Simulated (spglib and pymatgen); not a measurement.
**Dy$_{5}$BiPd$_{2}$ in I4/mcm**

Space group I4/mcm (No. 140); a = b = 7.807 Å, c = 13.628 Å, α = β = γ = 90.00°

```json
[
 {"atom": "Dy", "site": "4c", "symmetry": "4/m..", "x": "0.0000", "y": "0.0000", "z": "0.0000"},
 {"atom": "Dy", "site": "16l", "symmetry": "..m", "x": "0.3459", "y": "0.1541", "z": "0.1397"},
 {"atom": "Bi", "site": "4a", "symmetry": "422", "x": "0.0000", "y": "0.0000", "z": "0.2500"},
 {"atom": "Pd", "site": "8h", "symmetry": "m.2m", "x": "0.1369", "y": "0.3631", "z": "0.0000"}
]
```

Do the factor-group analysis of the Γ-point phonons.

Point group 4/mmm, 16 atoms in the primitive cell, 48 modes. Γ = 3A1g + 3A2g + 2B1g + 3B2g + 5Eg + 2A1u + 5A2u + 3B1u + B2u + 8Eu. Acoustic: A2u + Eu. IR active: 4A2u + 7Eu. Raman active: 3A1g + 2B1g + 3B2g + 5Eg. Silent: 3A2g + 2A1u + 3B1u + B2u. (Labels as in phonopy's character tables, standard setting.)

Coordinates from mp-1212882 of the Materials Project (computed, not measured). Analysis: spglib and pymatgen, 0.01 Å.
